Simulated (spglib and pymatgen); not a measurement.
# Er4CdIr structure problem

```cif
data_Cd4Er16Ir4
_chemical_formula_sum 'Er16 Cd4 Ir4'
_space_group_name_H-M_alt 'P 1'
_space_group_IT_number 1
_cell_length_a 9.48970
_cell_length_b 9.48970
_cell_length_c 9.48970
_cell_angle_alpha 60.000
_cell_angle_beta 60.000
_cell_angle_gamma 60.000
loop_
_space_group_symop_operation_xyz
  'x, y, z'
loop_
_atom_site_label
_atom_site_type_symbol
_atom_site_fract_x
_atom_site_fract_y
_atom_site_fract_z
_atom_site_occupancy
Er1 Er 0.90121 0.29637 0.90121 1
Er2 Er 0.90121 0.90121 0.29637 1
Er3 Er 0.90121 0.90121 0.90121 1
Er4 Er 0.29637 0.90121 0.90121 1
Er5 Er 0.05948 0.44052 0.44052 1
Er6 Er 0.05948 0.05948 0.44052 1
Er7 Er 0.44052 0.05948 0.05948 1
Er8 Er 0.44052 0.44052 0.05948 1
Er9 Er 0.44052 0.05948 0.44052 1
Er10 Er 0.05948 0.44052 0.05948 1
Er11 Er 0.68820 0.31180 0.31180 1
Er12 Er 0.68820 0.68820 0.31180 1
Er13 Er 0.31180 0.68820 0.68820 1
Er14 Er 0.31180 0.31180 0.68820 1
Er15 Er 0.31180 0.68820 0.31180 1
Er16 Er 0.68820 0.31180 0.68820 1
Cd1 Cd 0.66934 0.99198 0.66934 1
Cd2 Cd 0.66934 0.66934 0.99198 1
Cd3 Cd 0.66934 0.66934 0.66934 1
Cd4 Cd 0.99198 0.66934 0.66934 1
Ir1 Ir 0.10868 0.67396 0.10868 1
Ir2 Ir 0.10868 0.10868 0.67396 1
Ir3 Ir 0.10868 0.10868 0.10868 1
Ir4 Ir 0.67396 0.10868 0.10868 1
```

### Question
Reduce this cell to its standard setting and name the space group.

### Answer
Cubic, point group -43m, Pearson symbol cF96; the primitive cell holds 24 atoms. Sites, in one of the equivalent choices of origin:

Space group F-43m (No. 216); a = b = c = 13.420 Å, α = β = γ = 90.00°

```
atom  site  symmetry       x       y       z
----  ----  --------  ------  ------  ------
Er     16e       .3m  0.0988  0.0988  0.0988
Er     24g      2.mm  0.2500  0.2500  0.5595
Er     24f      2.mm  0.0000  0.0000  0.3118
Cd     16e       .3m  0.3307  0.3307  0.3307
Ir     16e       .3m  0.8913  0.8913  0.8913
```

Coordinates from mp-1212909 of the Materials Project (computed, not measured). (spglib and pymatgen; tolerance 0.01 Å.)
